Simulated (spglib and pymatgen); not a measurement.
This cell was written in a non-standard basis with a shifted origin.

```yaml
crystal:
  lattice:
    - [3.56936, 3.56936, 0.00000]
    - [0.00000, 3.56936, 0.00000]
    - [0.00000, 0.00000, 9.24284]
  atoms:
    - { symbol: As, position: [0.32312, 0.52267, 0.01165] }
    - { symbol: As, position: [0.82312, 0.52267, 0.39753] }
    - { symbol: Cu, position: [0.32312, 0.02267, 0.20459] }
    - { symbol: Cu, position: [0.82312, 0.02267, 0.20459] }
    - { symbol: Si, position: [0.82312, 0.02267, 0.70459] }
    - { symbol: Si, position: [0.32312, 0.02267, 0.70459] }
    - { symbol: Ti, position: [0.82312, 0.52267, 0.92133] }
    - { symbol: Ti, position: [0.32312, 0.52267, 0.48785] }
```

### Question
Reduce this cell to its standard setting and name the space group.

### Answer
Tetragonal, point group 4/mmm, Pearson symbol tP8; the primitive cell holds 8 atoms. Sites, in one of the equivalent choices of origin:

Space group P4/nmm, origin choice 1 (No. 129); a = b = 3.569 Å, c = 9.243 Å, α = β = γ = 90.00°

| atom | site | symmetry | x | y | z |
|---|---|---|---|---|---|
| Ti | 2c | 4mm | 0.5000 | 0.0000 | 0.2167 |
| Si | 2a | -4m2 | 0.0000 | 0.0000 | 0.0000 |
| Cu | 2b | -4m2 | 0.5000 | 0.5000 | 0.5000 |
| As | 2c | 4mm | 0.0000 | 0.5000 | 0.3071 |

Structure: Materials Project mp-1080455, relaxed with DFT. Analysis: spglib and pymatgen, 0.01 Å.
